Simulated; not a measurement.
NiGe2 in Fm-3m

```cif
data_Ge8Ni4
_chemical_formula_sum 'Ni4 Ge8'
_space_group_name_H-M_alt 'Fm-3m'
_space_group_IT_number 225
_space_group_name_Hall '-F 4 2 3'
_cell_length_a 5.75887
_cell_length_b 5.75887
_cell_length_c 5.75887
_cell_angle_alpha 90.000
_cell_angle_beta 90.000
_cell_angle_gamma 90.000
loop_
_atom_site_label
_atom_site_type_symbol
_atom_site_symmetry_multiplicity
_atom_site_Wyckoff_symbol
_atom_site_fract_x
_atom_site_fract_y
_atom_site_fract_z
_atom_site_occupancy
Ni1 Ni 4 a 0.00000 0.00000 0.00000 1
Ge1 Ge 8 c 0.25000 0.25000 0.25000 1
```

Question: Describe the stacking of atomic layers parallel to (110) and the surface mesh of an ideal cut.

Answer: Surface mesh 4.072 Å × 5.759 Å, angle 90.0°, area 23.45 Å². The stacking repeats (up to a lateral shift) every 2.036 Å. Layers (atoms within 0.1 Å grouped), per mesh:

```json
[
 {"layer": "1", "height (Å)": "0.00", "atoms": "Ni Ge2", "gap to next (Å)": "2.04"}
]
```

Relaxed structure: PBE, not spin-polarised, no dispersion term. These elements were put into this structure type; it need not be a real phase. Worked out with spglib and pymatgen to 0.01 Å.
